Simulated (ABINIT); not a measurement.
Planning a run of ABINIT 10.8.3 on InP (F-43m). The input:

```
acell 3*1.0 Angstrom
rprim 
  -0.000000000000 2.934350000000 2.934350000000
  2.934350000000 -0.000000000000 2.934350000000
  2.934350000000 2.934350000000 -0.000000000000
ntypat 2
znucl 49 15
natom 2
typat 1 2
xred 
  0.000000000000 0.000000000000 0.000000000000
  0.250000000000 0.250000000000 0.250000000000
pp_dirpath "pseudos"
pseudos "In.upf, P.upf"
ecut 33
ngkpt 4 4 4
nshiftk 1
shiftk 0 0 0
kptopt 1
chksymbreak 0
irdden 1
istwfk *1
nband 264
prtvol 0
optdriver 6
gwr_task "HDIAGO"
paral_kgb 0
occopt 1
indata_prefix "in"
outdata_prefix "out"
tmpdata_prefix "tmp"
```

```sh
OMP_NUM_THREADS=1 mpirun -n 4 abinit run.abi > log
```

**Question.** How long will it take on 4 MPI ranks of Arm Neoverse V1, shared host, and how much memory?

It took 53 s; on shared hardware allow 27 s to 1.8 min. Peak host memory was 2.3 GiB.

[Paths, hosts, dates, memory and timing lines, banners, echoed tables and standing remarks are left out of the program output.]

[Logs are printed without paths, hosts, clocks, repeated set-up lines and the standing remarks that a program may print on its own settings, such as how far it seeks lower states.]

[Runs of the session that timed out or met a known fault of the program may be left out.]

[Hosts, paths, dates, database ids (printed as entryN), source tags and the programs' standing remarks are cut or masked in the printed files.]

[G0W0 gaps are taken among the corrected bands and points alone; a level outside them can change the order at an edge.]

[Where the unnamed code stands beside ABINIT at settings called matched, ABINIT's density can come from a denser mesh and the files from another edition; pairs whose starting gaps differed by over 0.03 eV were left out, so agreement reads better than it is.]
